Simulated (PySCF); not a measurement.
H4MgOSeSi. Atoms are numbered in the order given.

```xyz
8

Mg     0.0887    -0.0805    -0.0808
Se    -1.4214     1.3652     1.1462
H     -1.2421     0.5231     2.3492
O      1.2060    -1.1411    -1.0057
Si     2.2263    -2.1108    -1.8510
H      1.4732    -3.0169    -2.7749
H      3.0396    -2.9715    -0.9347
H      3.1774    -1.3054    -2.6806
```
Charge 0, spin multiplicity 1.

Geometry optimised at B3LYP-D3(BJ)/def2-SVP. The structure was generated by enumeration; whether it is a known compound was not checked. The values are those of a single conformer.

Calculation: B3LYP/def2-TZVP (PySCF).

The molecule is in vacuum.

Problem. Estimate the frontier levels, gap, dipole moment and polarisability. (An estimate is asked for; the answer gives what the named calculation found.)

Solution. 
```
Property                                                                                                        Result
---------------------------------------------------------------------------------------------  -----------------------
highest occupied level                                                                                        -6.79 eV
lowest empty level                                                                                            -1.89 eV
orbital gap                                                                                                    4.91 eV
dipole moment                                                                                                   0.68 D
quadrupole, principal values (traceless, Buckingham form, about the centre of nuclear charge)  -17.17, 5.17, 12.00 D·Å
mean static polarisability                                                                       81.0 bohr³ (12.01 Å³)
polarisability, principal values                                                               68.7, 71.0, 103.3 bohr³
```
